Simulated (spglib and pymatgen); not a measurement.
Space group Fm-3m (No. 225); a = b = c = 9.1844 Å, α = β = γ = 90.00°

| atom | site | symmetry | x | y | z |
|---|---|---|---|---|---|
| K | 8c | -43m | 0.2500 | 0.2500 | 0.2500 |
| Tl | 4b | m-3m | 0.5000 | 0.5000 | 0.5000 |
| Rh | 4a | m-3m | 0.0000 | 0.0000 | 0.0000 |
| F | 24e | 4m.m | 0.0000 | 0.0000 | 0.2198 |

Q: Describe the stacking of atomic layers parallel to (111) and the surface mesh of an ideal cut.

A: Surface mesh 6.494 Å × 6.494 Å, angle 120.0°, area 36.53 Å². The stacking repeats (up to a lateral shift) every 5.303 Å. Layers (atoms within 0.1 Å grouped), per mesh:

```tsv
layer	height (Å)	atoms	formal charge	gap to next (Å)
1	0.00	Tl	+1	1.33
2	1.33	K	+1	0.16
3	1.49	F3	-3	1.17
4	2.65	Rh	+3	1.17
5	3.82	F3	-3	0.16
6	3.98	K	+1	1.33
```

With formal charges K +1, Tl +1, Rh +3, F -1: every repeat unit of whole layers carries a dipole, Tasker type III (polar); the ideal cut needs charge compensation.

The structure is the DFT-relaxed one (GGA, GGA+U or r2SCAN) of Materials Project entry mp-1111368. Worked out with spglib and pymatgen to 0.01 Å.
